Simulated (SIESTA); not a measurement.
SIESTA run on InSb (R3m, 2 atoms in the cell): relaxation of the atoms.

Method: LDA PW92, numerical atomic orbitals DZP, PseudoDojo LDA standard norm-conserving potentials (rewritten from UPF to PSML) in SIESTA.

The change in words: one atom moved by 0.15 angstrom; MD.TypeOfRun: default → CG; MD.Steps: default → 40; MD.MaxForceTol: default → 0.001 eV/Ang. Reference geometry:
```yaml
crystal:
  lattice:
    - [0.00000, 3.23028, 3.23028]
    - [3.23028, 0.00000, 3.23028]
    - [3.23028, 3.23028, 0.00000]
  atoms:
    - { symbol: In, position: [0.00000, 0.00000, 0.00000] }
    - { symbol: Sb, position: [0.25000, 0.25000, 0.25000] }
```

Reference input (self-consistent single point, DFT, LDA PW92, numerical atomic orbitals DZP, PseudoDojo LDA standard norm-conserving potentials (rewritten from UPF to PSML)): XC.functional = LDA; XC.authors = PW92; potentials = PseudoDojo LDA standard; PAO.BasisSize = DZP; PAO.EnergyShift = 0.01 Ry; MeshCutoff = 350 Ry; kgrid.MonkhorstPack = 7 7 7; OccupationFunction = FD; ElectronicTemperature = 116.05 K; MaxSCFIterations = 150; SCF.Mixer.Method = Pulay; SCF.Mixer.Weight = 0.1. This run's input differs from it in these lines:

```diff
@@ -18,3 +18,3 @@
 %block AtomicCoordinatesAndAtomicSpecies
-     0.000000000    0.000000000    0.000000000  1
+     0.018957532    0.018957532    0.018957532  1
      0.353553374    0.353553374    0.353553374  2
@@ -41,2 +41,5 @@
 Diag.ParallelOverK           true
+MD.TypeOfRun                 CG
+MD.Steps                     40
+MD.MaxForceTol               0.001 eV/Ang
 WriteForces                  true
```

The program printed (abridged):

```
        iscf     Eharris(eV)        E_KS(eV)     FreeEng(eV)     dDmax    Ef(eV) dHmax(eV)
   scf:    1    -4269.389737    -4268.813740    -4268.813825  1.283560 -3.562530  3.909995
   scf:    2    -4268.995247    -4268.906101    -4268.906182  0.021570 -3.584979  3.262351
   scf:    3    -4269.250138    -4269.114783    -4269.114864  0.098787 -3.704130  0.645843
   scf:    4    -4269.121003    -4269.119162    -4269.119243  0.018814 -3.764119  0.345967
   scf:    5    -4269.121839    -4269.120587    -4269.120668  0.004562 -3.758316  0.183689
   scf:    6    -4269.121538    -4269.121162    -4269.121243  0.004693 -3.734580  0.006828
   scf:    7    -4269.121157    -4269.121160    -4269.121241  0.000507 -3.736658  0.010140
   scf:    8    -4269.121165    -4269.121163    -4269.121244  0.000363 -3.735148  0.000530
   scf:    9    -4269.121163    -4269.121163    -4269.121244  0.000016 -3.735183  0.000428
SCF Convergence by DM+H criterion
max |DM_out - DM_in|         :     0.0000163375
max |H_out - H_in|      (eV) :     0.0004276805
SCF cycle converged after 9 iterations

Using DM_out to compute the final energy and forces

siesta: E_KS(eV) =            -4269.1212

siesta: E_KS - E_eggbox =     -4269.1212

siesta: Atomic forces (eV/Ang):
     1   -0.766663   -0.766663   -0.766663
     2    0.765927    0.765927    0.765927
   Tot   -0.000736   -0.000736   -0.000736
   Max    0.766663
   Res    0.766295    sqrt( Sum f_i^2 / 3N )
   Max    0.766663    constrained

Stress tensor Voigt[x,y,z,yz,xz,xy] (kbar):       -1.57       -1.57       -1.57      -20.73      -20.73      -20.73
(Free)E + p*V (eV/cell)    -4269.0551
Target enthalpy (eV/cell)    -4269.1212

                        Begin CG opt. move =      3

   [... lines left out ...]
outcell: Cell volume (Ang**3)        :     67.4141
        iscf     Eharris(eV)        E_KS(eV)     FreeEng(eV)     dDmax    Ef(eV) dHmax(eV)
siesta: FreeEng =     -4269.213207
   [... lines left out ...]
siesta:     0.001614    0.000013    0.000013
siesta:     0.000013    0.001614    0.000013
siesta:     0.000013    0.000013    0.001614

siesta: Cell volume =         67.414063 Ang**3

siesta: Pressure (static):
siesta:                Solid            Molecule  Units
siesta:          -0.00001758         -0.00001750  Ry/Bohr**3
siesta:          -0.00161420         -0.00160694  eV/Ang**3
siesta:          -2.58623849         -2.57459761  kBar
```

The run converged. 

Summary of the result:
```
Property                                     Result
------------------------------------  -------------
Free energy E − TS                    -4269.2132 eV
Fermi level (on the code's own zero)       -3.92 eV
Pressure                                  -0.26 GPa
Relaxation steps                                  4
```

The starting cell has typed, rounded lattice constants, without a prior relaxation at this level. Its lattice was rescaled by up to half a per cent. For this run, on top of that: one atom moved by 0.15 angstrom. Values carry the incompleteness of an atom-centred basis. The run gives no clean gap (levels at the Fermi energy touch, overlap or are partly filled at this smearing), which alone does not show that the compound is a metal.

Cost on one core of a shared machine: roughly 80 s.
